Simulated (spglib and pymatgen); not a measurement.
Space group P-3c1 (No. 165); a = 6.759 Å, b = 6.759 Å, c = 6.944 Å, α = 90.00°, β = 90.00°, γ = 120.00°

| atom | site | symmetry | x | y | z |
|---|---|---|---|---|---|
| Y | 6f | .2. | 0.3455 | 0.3455 | 0.7500 |
| F | 12g | 1 | 0.3737 | 0.3069 | 0.0789 |
| F | 4d | 3.. | 0.3333 | 0.6667 | 0.1820 |
| F | 2a | 32. | 0.0000 | 0.0000 | 0.2500 |

In the conventional cell, repeated periodically, the F atom at (0.3333, 0.6667, 0.1820) of the first cell is removed; no atom relaxes.

Question: Which space group has the crystal after this change?

Answer: Trigonal, point group 3 (order 3, from 12), Pearson symbol hP23. (No energy is implied.) Sites in one of the equivalent settings:

Space group P3 (No. 143); a = b = 6.7593 Å, c = 6.9443 Å, α = β = 90.00°, γ = 120.00°

| atom | site | symmetry | x | y | z |
|---|---|---|---|---|---|
| Y | 3d | 1 | 0.3455 | 0.3455 | 0.7500 |
| Y | 3d | 1 | 0.6545 | 0.6545 | 0.2500 |
| F | 3d | 1 | 0.0668 | 0.3737 | 0.9211 |
| F | 3d | 1 | 0.3737 | 0.3069 | 0.0789 |
| F | 3d | 1 | 0.3737 | 0.0668 | 0.5789 |
| F | 3d | 1 | 0.3069 | 0.3737 | 0.4211 |
| F | 1c | 3.. | 0.6667 | 0.3333 | 0.8180 |
| F | 1b | 3.. | 0.3333 | 0.6667 | 0.6820 |
| F | 1c | 3.. | 0.6667 | 0.3333 | 0.3180 |
| F | 1a | 3.. | 0.0000 | 0.0000 | 0.7500 |
| F | 1a | 3.. | 0.0000 | 0.0000 | 0.2500 |

Coordinates from mp-1191736 of the Materials Project (computed, not measured). (spglib and pymatgen; tolerance 0.01 Å.)
